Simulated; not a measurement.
## Ba2Ge (model cell, started as cuprite): a soft mode frozen in

Which phase does Ba2Ge (model cell, started as cuprite) fall into along its unstable mode, and how much energy does it gain?

Main program and level: unnamed code; DFT PBEsol, scalar-relativistic, plane waves, PAW.

The structure was built from a prototype and need not be the compound's stable phase.

## Step 1: The starting structure

It takes space group Pn-3m (No. 224, cubic). The conventional cell has a = 7.104 Å, b = 7.104 Å, c = 7.104 Å, α = 90.00°, β = 90.00°, γ = 90.00°. Ge has 4 Ba at 3.08 Å nearest. Nearest to Ba lie 2 Ge at 3.08 Å. Farther neighbours are not listed.

## Step 2: Phonons on a q mesh

The cell comes from relaxations at this level that are not shown. Stability and thermal properties need the whole zone. Linear response on a 2×2×2 q mesh gives force constants as far as a supercell of that size would.

The input, input.yaml:

```yaml
crystal:
  lattice:
    - [7.1039125546, 0.0, 0.0]
    - [0.0, 7.1039125546, 0.0]
    - [0.0, 0.0, 7.1039125546]
  atoms:
    - { symbol: Ge, position: [0.0, 0.0, 0.0] }
    - { symbol: Ge, position: [0.5, 0.5, 0.5] }
    - { symbol: Ba, position: [0.25, 0.25, 0.25] }
    - { symbol: Ba, position: [0.75, 0.75, 0.25] }
    - { symbol: Ba, position: [0.75, 0.25, 0.75] }
    - { symbol: Ba, position: [0.25, 0.75, 0.75] }
kpoints:
  mp_grid: { grid: [6, 6, 6] }
hamiltonian:
  xc: pbesol
scf:
  occupations: { method: methfessel_paxton, width: 0.2 }
output:
  eigenvalues: true
phonons:
  method: dfpt
  qmesh: [2, 2, 2]
  temperatures: { t_max: 1000, t_step: 50 }
  qpath:
    path:
      - [[0.0, 0.0, 0.0], [0.0, 0.5, 0.0], [0.5, 0.5, 0.0], [0.0, 0.0, 0.0], [0.5, 0.5, 0.5], [0.0, 0.5, 0.0]]
      - [[0.5, 0.5, 0.5], [0.5, 0.5, 0.0]]
    npoints: 10
```

The run is started by

```sh
dft run input.yaml --threads 8 --pin off --max-ram 14336MiB --backend cpu --events-out ev --progress --plain --runs-dir out
```

Numbers of over 12 decimals in the logs are rounded to 6 here.

Log:

```text
Warning: phonons: the dynamical matrix that this run interpolates holds no multipole term above the dipole-dipole one, and a site of this crystal is no centre of inversion, so its interpolated transverse optical and acoustic branches and sound speeds can stay off near Gamma, and the density of states and the thermodynamics with them. What a run solves at a wave vector of phonons.qpoints, Gamma apart, where the deck admits one, is free of this, and under fd what a larger phonons.supercell samples
Engine: dft, aarch64-unknown-linux-gnu
Pseudopotentials: kind: paw
Pseudopotential: Ge, paw, valence charge 14, recommended cutoff 420 eV (normal), Ge.paw
Pseudopotential: Ba, paw, valence charge 10, recommended cutoff 420 eV (normal), Ba.paw
Functional definition: PBEsol
  exchange = pbesol_x
  correlation = pbesol_c
Crystal: 6 atoms, lattice volume = 358.503 Å³
Basis set: ecut = 420 eV, 6979 PW (Γ), exchange–correlation on 96×96×96 points (8 copies of the dense FFT grid, shifted against one another)
Bands: 41, of which v1, the nominal top of the filled ones, is band 34 counted from 1 (33 counted from 0)
Symmetry: 48 space group operations
k-points: 20 of 216
Non-local potential: Ge, projectors of the file, l = 0: 2, l = 1: 2, l = 2: 3, l = 3: 1
Non-local potential: Ba, projectors of the file, l = 0: 3, l = 1: 2, l = 2: 2, l = 3: 2
PAW form: soft (Blöchl's): semilocal exchange-correlation on the pseudo side does not see the compensation charge
PAW frozen core: Ge, regenerated for the run's functional, and the local potential with it (the file was generated under x = pbe(κ = 0.804, μ = 0.219515), c = pbe(β = 0.066725))
PAW frozen core: Ba, regenerated for the run's functional, and the local potential with it (the file was generated under x = pbe(κ = 0.804, μ = 0.219515), c = pbe(β = 0.066725))
PAW one-centre angular grid: Ge, 590 points (default); XC on 64 Gauss nodes
PAW one-centre angular grid: Ba, 194 points (default); XC on 64 Gauss nodes
Initial density: superposition of atomic densities (neutral atoms: chi_scale 0, normalization atom), corrected by the library's trained network
Initial wavefunctions: pseudopotential atomic-orbital guess
Functional: x = pbesol(κ = 0.804, μ = 0.123457), c = pbesol(β = 0.046)
SCF iter   1: F=—  HF=-31956.668657 eV  |F-HF|=—  |Δ(HF+E_count)|=         —  Δρ=1.82e-3  dr2=1.70e-2  ethr=1.77e-3  ⟨swp⟩=9.5  Hψ=3850  notcnv=0
preconditioner: auto → Kerker (q_TF=auto, 2.068 Å⁻¹)  [metal: Δε(μ)=0.052 eV  Ē_g=3.276 eV  σ=0.200 eV  W_gap=0.21  n_scr=56 (ndim 8)  ℏωp=7.8 eV  f_vac=0.000  D(μ)=8.63/eV (n_scr^D=56)]
SCF iter   2: F=—  HF=-31956.665507 eV  |F-HF|=—  |Δ(HF+E_count)|=   3.15e-3  S|Δr|=    0.00e0  Δρ=1.15e-3  dr2=8.62e-3  ethr=2.49e-5  ⟨swp⟩=2.2  Hψ=1634  notcnv=0
SCF iter   3: F=—  HF=-31956.666006 eV  |F-HF|=—  |Δ(HF+E_count)|=   4.98e-4  S|Δr|=    0.00e0  Δρ=4.36e-4  dr2=1.59e-3  ethr=1.27e-5  ⟨swp⟩=2.3  Hψ=1512  notcnv=0
SCF iter   4: F=—  HF=-31956.666037 eV  |F-HF|=—  |Δ(HF+E_count)|=   3.14e-5  S|Δr|=    0.00e0  Δρ=2.50e-4  dr2=4.58e-4  ethr=2.34e-6  ⟨swp⟩=2.0  Hψ=1300  notcnv=0
SCF iter   5: F=—  HF=-31956.666049 eV  |F-HF|=—  |Δ(HF+E_count)|=   1.25e-5  S|Δr|=    0.00e0  Δρ=8.60e-5  dr2=3.85e-5  ethr=6.73e-7  ⟨swp⟩=2.0  Hψ=1419  notcnv=0
SCF iter   6: F=—  HF=-31956.666051 eV  |F-HF|=—  |Δ(HF+E_count)|=   1.38e-6  S|Δr|=    0.00e0  Δρ=2.81e-5  dr2=7.00e-6  ethr=5.66e-8  ⟨swp⟩=2.0  Hψ=1429  notcnv=0
SCF iter   7: F=—  HF=-31956.666047 eV  |F-HF|=—  |Δ(HF+E_count)|=   3.79e-6  S|Δr|=    0.00e0  Δρ=8.36e-6  dr2=6.26e-7  ethr=1.03e-8  ⟨swp⟩=2.0  Hψ=948  notcnv=0
SCF iter   8: F=—  HF=-31956.666188 eV  |F-HF|=—  |Δ(HF+E_count)|=   1.41e-4  S|Δr|=    0.00e0  Δρ=2.75e-6  dr2=5.95e-8  ethr=9.20e-10  ⟨swp⟩=2.0  Hψ=954  notcnv=0
SCF iter   9: F=—  HF=-31956.666188 eV  |F-HF|=—  |Δ(HF+E_count)|=   1.18e-9  S|Δr|=    0.00e0  Δρ=5.61e-7  dr2=2.30e-9  ethr=8.74e-11  ⟨swp⟩=2.9  Hψ=1498  notcnv=0
SCF iter  10: F=—  HF=-31956.666188 eV  |F-HF|=—  |Δ(HF+E_count)|=  1.60e-10  S|Δr|=    0.00e0  Δρ=1.24e-7  dr2=9.72e-11  ethr=3.39e-12  ⟨swp⟩=3.0  Hψ=1596  notcnv=0
SCF iter  11: F=-31956.666188 eV  HF=-31956.666188 eV  |F-HF|=3.64e-12  |Δ(HF+E_count)|=  3.64e-11  S|Δr|=    0.00e0  Δρ=3.30e-8  dr2=4.77e-12  ethr=1.00e-12  ⟨swp⟩=7.1  Hψ=4810  notcnv=0
SCF 1 converged in 11 iterations: F = -31956.666188 eV  dr2 = 4.77e-12
  greatest PAW one-centre occupation: 0.998 electrons in one spin orbital (limit 2), on the Ge atom at site 1 (counted from 0), in its partial waves of l = 2
Initial density: read from a saved state, or passed on in memory by an earlier SCF of this step, an earlier step, the calling program or the single point that the run made first
iter 1 solved again at ethr=2.55e-7 eV; its pass at ethr=3.10e-3 eV (dr2=1.73e-4 eV) is discarded
SCF iter   1: F=—  HF=-31956.666055 eV  |F-HF|=—  |Δ(HF+E_count)|=         —  Δρ=4.55e-7  dr2=1.80e-9  ethr=2.55e-7  ⟨swp⟩=5.2  Hψ=6610  notcnv=0
eigensolver tolerance schedule: the retry pair's looser diagonalisation over-reported the residual by 96376.30 of it (diagonalisation noise at an unbounded share of the residual, at the tolerance the schedule requests for it); recorded, not acted on — ethr = c·dr2/N_el stays at c = 1.0e-1
preconditioner: auto → Kerker (q_TF=auto, 2.068 Å⁻¹)  [metal: Δε(μ)=0.054 eV  Ē_g=3.281 eV  σ=0.200 eV  W_gap=0.22  n_scr=56 (ndim 8)  ℏωp=7.8 eV  f_vac=0.000  D(μ)=8.57/eV (n_scr^D=56)]
SCF iter   2: F=—  HF=-31956.666188 eV  |F-HF|=—  |Δ(HF+E_count)|=   1.33e-4  S|Δr|=    0.00e0  Δρ=2.25e-7  dr2=6.02e-10  ethr=2.64e-12  ⟨swp⟩=4.8  Hψ=2470  notcnv=0
SCF iter   3: F=—  HF=-31956.666188 eV  |F-HF|=—  |Δ(HF+E_count)|=  8.00e-11  S|Δr|=    0.00e0  Δρ=1.38e-7  dr2=1.95e-10  ethr=1.00e-12  ⟨swp⟩=1.6  Hψ=838  notcnv=0
SCF iter   4: F=—  HF=-31956.666188 eV  |F-HF|=—  |Δ(HF+E_count)|=  4.37e-11  S|Δr|=    0.00e0  Δρ=1.16e-7  dr2=1.16e-10  ethr=1.00e-12  ⟨swp⟩=1.0  Hψ=820  notcnv=0
SCF iter   5: F=—  HF=-31956.666188 eV  |F-HF|=—  |Δ(HF+E_count)|=  3.64e-12  S|Δr|=    0.00e0  Δρ=8.35e-8  dr2=6.14e-11  ethr=1.00e-12  ⟨swp⟩=1.0  Hψ=820  notcnv=0
SCF iter   6: F=—  HF=-31956.666188 eV  |F-HF|=—  |Δ(HF+E_count)|=  3.64e-12  S|Δr|=    0.00e0  Δρ=5.26e-8  dr2=1.09e-11  ethr=1.00e-12  ⟨swp⟩=1.6  Hψ=836  notcnv=0
SCF iter   7: F=-31956.666188 eV  HF=-31956.666188 eV  |F-HF|=2.55e-11  |Δ(HF+E_count)|=  3.64e-12  S|Δr|=    0.00e0  Δρ=3.76e-8  dr2=7.73e-12  ethr=1.00e-12  ⟨swp⟩=2.5  Hψ=1561  notcnv=0
SCF 2 converged in 7 iterations: F = -31956.666188 eV  dr2 = 7.73e-12
phonons: the bands overlap, so this run is a metal and interpolates without the dipole-dipole term. If the crystal is really an insulator or semiconductor, its LO-TO splitting is missing
NSCF: frozen V_eff on 20 k-points
NSCF: frozen V_eff on 68 k-points
DFPT response loops at q = (0, 0, 0) (fractional): preconditioner auto → Kerker (q_TF=auto, 2.068 Å⁻¹) (partly filled bands, converged f_vac=0.000); β = 1.00, the filter's whole step (`scf.mixing.beta` (0.50) is not read by the response loops under this deck's `scf.mixing.preconditioner`; to damp them name `kerker` or `kerker_dos`, under which they read `scf.mixing.beta`, and type it under 1.00, their step now; both keys bind the ground state too); Broyden in place of MSR1
NSCF: frozen V_eff on 224 k-points
DFPT response loops at q = (0, 0, -0.5) (fractional): mixed as the last ones told, above
NSCF: frozen V_eff on 224 k-points
DFPT response loops at q = (0, -0.5, -0.5) (fractional): mixed as the last ones told, above
NSCF: frozen V_eff on 136 k-points
DFPT response loops at q = (-0.5, -0.5, -0.5) (fractional): mixed as the last ones told, above
SCF converged after 11 iterations
Stability not checked: this state was not tested for a lower state beside it, because cold or Methfessel-Paxton smearing, or corrected tetrahedra, fill the levels in a way that the test cannot read (fill_not_monotonic; see scf.lower_state_search)
Free energy (F): -31956.666188 eV
Harris-Foulkes:  -31956.666188 eV  (|F-HF|=3.64e-12)
Internal energy: -31956.674132 eV  (E = F + TS)
E sigma→0 (E₀):  -31956.668174 eV
Entropy (-TS):   0.007944 eV (1.324 meV/atom)
Fermi energy:    4.377378 eV
--- Per-component energies (eV) ---
  E_band       = -770.153200
  E_kinetic    = 891.179041
  E_local      = -8364.970414  (includes V_loc(G=0)·N_el)
  E_nonlocal   = 1068.770553
  E_hartree    = 3531.905166
  E_xc         = -811.252571
  E_vxc        = -663.445825  (∫ρ·V_xc dr)
  E_paw        = -24515.056071  (= ΣΔE_a)
  E_vpaw       = -765.497410  (= ΣTr[D̂ρ^β])
  E_aug_tail   = 0.000605  (compensation charges beyond the density's cutoff)
  E_ewald      = -3759.692046
  E_core_change = 2.441605  (= ΣΔE_core)
  E_smearing   = 0.007944  (= −TS)
  E_closure    = 0.000000  (closes the sum)
  Σ components = -31956.666188   (vs F -31956.666188, Δ=0.00e0)
--- Band table (eV; the first three rows and the last of 20) ---
  k-point 0: bands = [... 30 lower, 2.8569, 3.0863, 4.8313, 4.8313, 5.0596, 5.0596, 5.0596, 5.3003, ... 3 higher]
  k-point 1: bands = [... 30 lower, 2.9501, 3.1472, 4.6410, 4.6946, 4.6946, 4.8800, 5.1964, 5.3018, ... 3 higher]
  k-point 2: bands = [... 30 lower, 3.2148, 3.2804, 4.1833, 4.1833, 4.4662, 4.8480, 5.0218, 5.5062, ... 3 higher]
  k-point 19: bands = [... 30 lower, 2.9650, 4.1974, 4.1974, 4.1974, 4.6166, 4.6166, 4.6166, 5.9874, ... 3 higher]
--- Phonons (Γ-DFPT): 2 representative perturbations + reference (Σ response iterations 6) ---
  ASR residual: 6.891e-5 → 0.000e0 eV/Å²; symmetrization residual: 6.486e-6 eV/Å²
  ASR residual per site (eV/Å²): 6.89e-5 6.89e-5 5.37e-5 5.37e-5 5.37e-5 5.37e-5
  Γ frequencies (cm⁻¹): -62.05 -62.05 -62.05 0.00 0.00 0.00 26.21 26.21 26.21 41.55 41.55 107.62 111.33 111.33 111.33 153.32 153.32 153.32
--- Phonons (arbitrary-q DFPT): 4 irreducible q on the 2×2×2 mesh ---
  q = [0.0000, 0.0000, 0.0000] (star 1, of the zone-centre solve; hermiticity 4.35e-6, symmetrization 2.36e-12): -62.05 -62.05 -62.05 -0.00 0.00 0.00 26.21 26.21 26.21 41.55 41.55 107.62 111.33 111.33 111.33 153.32 153.32 153.32
  q = [0.0000, 0.0000, -0.5000] (star 3, 4 solved perturbations in 284 linear systems a pass and spin channel, the states on 112 of 216 k-point pairs; hermiticity 3.76e-6, symmetrization 1.36e-8): -40.55 -40.55 -24.19 -24.19 -22.99 -22.99 15.66 15.66 32.66 32.66 53.80 53.80 105.03 105.03 133.13 133.13 155.18 155.18
  q = [0.0000, -0.5000, -0.5000] (star 3, 4 solved perturbations in 284 linear systems a pass and spin channel, the states on 112 of 216 k-point pairs; hermiticity 2.53e-6, symmetrization 2.93e-9): -35.40 -35.40 -34.86 -34.86 -23.32 -23.32 -7.12 -7.12 30.79 30.79 60.12 60.12 104.48 104.48 136.19 136.19 153.65 153.65
  q = [-0.5000, -0.5000, -0.5000] (star 1, 2 solved perturbations in 108 linear systems a pass and spin channel, the states on 68 of 216 k-point pairs; hermiticity 1.00e-6, symmetrization 1.76e-9): -40.81 -40.81 -30.92 -30.92 -30.92 -28.09 -28.09 -28.09 39.35 39.35 39.35 103.82 103.82 103.82 108.50 154.94 154.94 154.94
  sum rule: each row above includes the acoustic sum rule's correction from the zone centre's row sums; it moved no ω² by more than (0.51 cm⁻¹)²
  mesh force constants: q→R imaginary residual 2.47e-17; ASR residual 6.891e-5 → 0.000e0 eV/Å²; symmetrization residual 3.109e-15 eV/Å²
  interpolated dispersion: 62 rows × 18 modes
  density of states and harmonic sums: on the 10×10×10 q-mesh, interpolated from the force constants of a 2×2×2 supercell (no non-analytic term)
  largest difference from the sums on the solved wave vectors: F 3.07e-1 eV, S 3.77e-4 and C_V 7.04e-5 eV/K
  zero-point energy: 0.062022 eV/cell   skipped modes (ω ≤ 0): 347, of them read as no rigid motion or as one in doubt: 344 (6.181e0 modes/cell left out, lowest -62.05 cm⁻¹)   left out of the sums: 3.44e-1 of the cell's modes: C_V's classical limit lies that fraction below 3 k_B per atom; for a crystal, a wire or a layer, F and S can be off by more, and a phonons.interpolated_qmesh denser along its periods is the remedy for the sampling
```

The job ended after 3.3 min (8 threads of Arm Neoverse V2, shared host; peak memory 4.8 GiB; 26 min of CPU time).

Reading the cycles: dr2 is the Hartree energy of the density residual (eV), the measure of convergence; HF is the Harris–Foulkes estimate of the energy, which meets the free energy F at convergence.

This step gave:

```yaml
volume_per_atom: 59.75 Å³
gap_on_the_k_mesh: 0 eV
sum_rule_residual_before_enforcement: 6.89e-5 eV/Å²
lowest_frequency_on_the_path: -62.05 cm⁻¹
point_group: m-3m
highest_frequency_on_the_path_or_at_a_solved_wavevector: 155.2 cm⁻¹
highest_optical_mode_at_the_zone_centre_no_lo_to_term: 153.3 cm⁻¹
lowest_optical_zone_centre_mode: -62.05 cm⁻¹
lowest_mode_on_the_q_mesh_acoustic_modes_at_gamma_apart: -62.05 cm⁻¹
```

Frequencies (cm⁻¹) solved at each irreducible wavevector; negative means imaginary. Frequencies by wavevector, by row:

```tsv
q in reciprocal lattice units	star	mode 1	mode 2	mode 3	mode 4	mode 16	mode 17	mode 18
0 0 0	1	-62	-62	-62	0	153.3	153.3	153.3
0 0 -0.5	3	-40.5	-40.5	-24.2	-24.2	133.1	155.2	155.2
0 -0.5 -0.5	3	-35.4	-35.4	-34.9	-34.9	136.2	153.7	153.7
-0.5 -0.5 -0.5	1	-40.8	-40.8	-30.9	-30.9	154.9	154.9	154.9
```

Interpolated from a 2×2×2 q mesh. Phonon branches along the path, in cm⁻¹:

```tsv
point	branch 1	branch 2	branch 3	branch 4	branch 15	branch 16	branch 17	branch 18
Γ	-62	-62	-62	0	111	153	153	153
halfway	-54	-54	-52	-5	121	147	154	154
X	-41	-41	-24	-24	133	133	155	155
halfway	-39	-39	-34	-34	135	135	154	154
M	-35	-35	-35	-35	136	136	154	154
halfway	-55	-48	-38	-21	126	145	153	154
Γ	-62	-62	-62	0	111	153	153	153
halfway	-49	-49	-22	-22	125	146	154	154
R	-41	-41	-31	-31	108	155	155	155
halfway	-42	-40	-31	-29	126	145	154	155
X	-41	-41	-24	-24	133	133	155	155
jump to R	-41	-41	-31	-31	108	155	155	155
halfway	-39	-38	-33	-33	121	149	154	154
M	-35	-35	-35	-35	136	136	154	154
```

Symmetry leaves 4 wavevectors to solve. The lowest mode among them, the acoustic zeros apart, lies at Γ and is imaginary, 62.0i cm⁻¹, so the energy falls along it.

## Step 3: The mode frozen in, largest atomic shift 0 Å

The mode followed lies at Γ with frequency 62.0i cm⁻¹ and is 3-fold degenerate, the softest among the wavevectors solved. At small amplitude the distorted cell has space group no. 39 by a symmetry search on the positions. The undistorted cell that holds it gives the zero of energy on the same k mesh.

input.yaml, the sections that differ from step 2:

```yaml
output:
  forces: true
  stress: true
  eigenvalues: true
# crystal, kpoints, hamiltonian, scf: as in step 2
# phonons: removed
```

Log:

```text
[...]
Crystal: 6 atoms, lattice volume = 358.503 Å³
Basis set: ecut = 420 eV, 6979 PW (Γ), exchange–correlation on 96×96×96 points (8 copies of the dense FFT grid, shifted against one another)
Bands: 41, of which v1, the nominal top of the filled ones, is band 34 counted from 1 (33 counted from 0)
Symmetry: 48 space group operations
[...]
k-points: 20 of 216
[...]
k-point 0: bands = [... 30 lower, 2.8569, 3.0864, 4.8313, 4.8313, 5.0597, 5.0597, 5.0597, 5.3003, ... 3 higher]
  k-point 1: bands = [... 30 lower, 2.9502, 3.1472, 4.6410, 4.6946, 4.6946, 4.8800, 5.1964, 5.3018, ... 3 higher]
  k-point 2: bands = [... 30 lower, 3.2148, 3.2804, 4.1833, 4.1833, 4.4662, 4.8480, 5.0219, 5.5062, ... 3 higher]
  k-point 19: bands = [... 30 lower, 2.9651, 4.1975, 4.1975, 4.1975, 4.6166, 4.6166, 4.6166, 5.9874, ... 3 higher]
[key lines of the parts left out:]
SCF converged after 8 iterations
Free energy (F): -31956.666188 eV
Fermi energy:    4.377415 eV
P = ⅓ Tr σ = 0.0030 GPa (0.030 kbar)
```

The job ended after 2.3 s (8 threads; peak memory 1.2 GiB).

Numbers from this step:

```
pressure                         : 0.002981 GPa
energy from the undistorted cell : 0 meV/atom
```

The run ends at a pressure of 0.00 GPa.

## Step 4: The mode frozen in, largest atomic shift 0.6 Å

The atoms are moved along the unstable eigenvector, the largest shift by 0.6 Å, with the cell fixed.

input.yaml, the sections that differ from step 3:

```yaml
crystal:
  lattice:
    - [7.1039125546, 0.0, 0.0]
    - [0.0, 7.1039125546, 0.0]
    - [0.0, 0.0, 7.1039125546]
  atoms:
    - { symbol: Ge, position: [-0.0597225917, 0.0, -0.0597225917] }
    - { symbol: Ge, position: [0.4402774083, 0.5, 0.4402774083] }
    - { symbol: Ba, position: [0.2358327528, 0.1900792055, 0.2358327528] }
    - { symbol: Ba, position: [0.7957535473, 0.75, 0.2957535473] }
    - { symbol: Ba, position: [0.7358327528, 0.3099207945, 0.7358327528] }
    - { symbol: Ba, position: [0.2957535473, 0.75, 0.7957535473] }
# kpoints, hamiltonian, scf, output: as in step 3
```

Log:

```text
[...]
Crystal: 6 atoms, lattice volume = 358.503 Å³
Basis set: ecut = 420 eV, 6979 PW (Γ), exchange–correlation on 96×96×96 points (8 copies of the dense FFT grid, shifted against one another)
Bands: 41, of which v1, the nominal top of the filled ones, is band 34 counted from 1 (33 counted from 0)
Symmetry: 4 space group operations
[...]
k-points: 52 of 216 (time reversal used)
[...]
k-point 0: bands = [... 30 lower, 3.2430, 3.2519, 4.1371, 4.2682, 4.2702, 5.0155, 5.2827, 5.6890, ... 3 higher]
  k-point 1: bands = [... 30 lower, 3.3012, 3.3561, 4.0084, 4.2258, 4.4020, 5.0594, 5.2466, 5.5827, ... 3 higher]
  k-point 2: bands = [... 30 lower, 3.4723, 3.5117, 3.8416, 4.0694, 4.5961, 5.0645, 5.1630, 5.3897, ... 3 higher]
  k-point 51: bands = [... 30 lower, 3.2898, 3.7794, 3.9129, 4.0221, 4.7234, 4.8487, 4.9801, 5.8415, ... 3 higher]
[key lines of the parts left out:]
SCF converged after 8 iterations
Free energy (F): -31957.258340 eV
Fermi energy:    4.414504 eV
P = ⅓ Tr σ = -1.3830 GPa (-13.830 kbar)
```

The job ended after 7.4 s (8 threads; peak memory 1.2 GiB; 57 s of CPU time).

This step gave:

```yaml
pressure: -1.383 GPa
energy_from_the_undistorted_cell: -99.33 meV/atom
```

The energy, extrapolated to zero smearing, is -99.33 meV/atom against the undistorted cell.

The run ends at a pressure of -1.38 GPa, with forces up to 0.65 eV/Å.

## Step 5: Energy along the mode, all amplitudes (two of the runs are shown above)

An imaginary frequency means negative curvature, so the energy should fall and then rise again as anharmonic terms take over.

Numbers from this step:

```yaml
depth_at_the_lowest_point_sampled: 99.33 meV/atom
largest_atomic_shift_at_that_point: 0.6 Å
```

The energy from the parent by largest atomic shift:

```tsv
largest atomic shift (Å)	energy from the parent (meV/atom)
0.000	0
0.040	-0.88
0.080	-3.48
0.140	-10.3
0.220	-23.7
0.320	-44.7
0.450	-73.2
0.600	-99.3
```

Displacement at unit largest shift by atom:

```tsv
atom	x (Å)	y (Å)	z (Å)	size
Ge1	-0.707	0.000	-0.707	1.000
Ge2	-0.707	0.000	-0.707	1.000
Ba3	-0.168	-0.709	-0.168	0.748
Ba4	0.542	0.000	0.542	0.767
Ba5	-0.168	0.709	-0.168	0.748
Ba6	0.542	0.000	0.542	0.767
```

The lowest of the steps tried is the last one, at 0.6 Å, 99.3 meV/atom below the parent; the bottom of the well need not coincide with a step.

[end of part 1 of 3]

[Logs are printed without paths, hosts, clocks, repeated set-up lines and the standing remarks that a program may print on its own settings, such as how far it seeks lower states.]

[Hosts, paths, dates, database ids (printed as entryN), source tags and the programs' standing remarks are cut or masked in the printed files.]
